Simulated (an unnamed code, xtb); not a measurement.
One start relaxed at several levels (xtb for GFN2-xTB, else the unnamed code in def2-TZVP; the unnamed code runs unrestricted): CAl3, start arrangement: zigzag chain, atoms in the order Al-Al-C-Al.

```xyz
4

Al    -0.8583    -2.2855    -1.6084
Al    -0.3248    -0.2223    -1.0313
C      0.3248     0.2223     1.0313
Al     0.8583     2.2855     1.6084
```
Charge 0, spin multiplicity 2.

Bonds are judged by distance (1.2 times the sum of covalent radii, 1.32 for bridging hydrogen, 1.5 where pieces are held stiffly; atoms across a flat four-ring of two O, N, S or halogen bridges, and doubly bridged s-block atoms, are not joined).

The multiplicity alone is fixed; the levels may sit in different spatial states.

| level | first stationary point | lowering from it (kcal/mol) | final structure | point group | Al–C bonds (Å) | lowest mode (cm⁻¹) | rough cost (core-s, shared machine) |
|---|---|---|---|---|---|---|---|
| GFN2-xTB | minimum | 0.0 | network as at the start; a linear chain Al–Al–C–Al | C∞v | 1.882 to 1.891 | 37 | - |
| PBE-D3(BJ) | flat minimum, with a mode at 58i cm⁻¹ along which no lower structure was found | 0.0 | (withheld) | (withheld) | (withheld) | 58i | 200 |

Estimate the withheld PBE-D3(BJ) entries.


- PBE-D3(BJ), final structure: planar, 3 bonds (3 Al with 1 neighbour, 1 C with 3 neighbours)
- PBE-D3(BJ), point group: C2v
- PBE-D3(BJ), Al–C bonds (Å): 1.850 to 1.938

The multiplicity was held at 2; other spin states were not compared, and one may lie lower.
GFN2-xTB: Another start of this set ends 28.4 kcal/mol lower at this level (planar, 4 bonds (1 Al with 1 neighbour, 2 Al with 2 neighbours, 1 C with 3 neighbours); C2v).
GFN2-xTB: This xTB method has no spin polarisation; the multiplicity only sets the occupations.
PBE-D3(BJ): At the end point <S²> = 0.76.
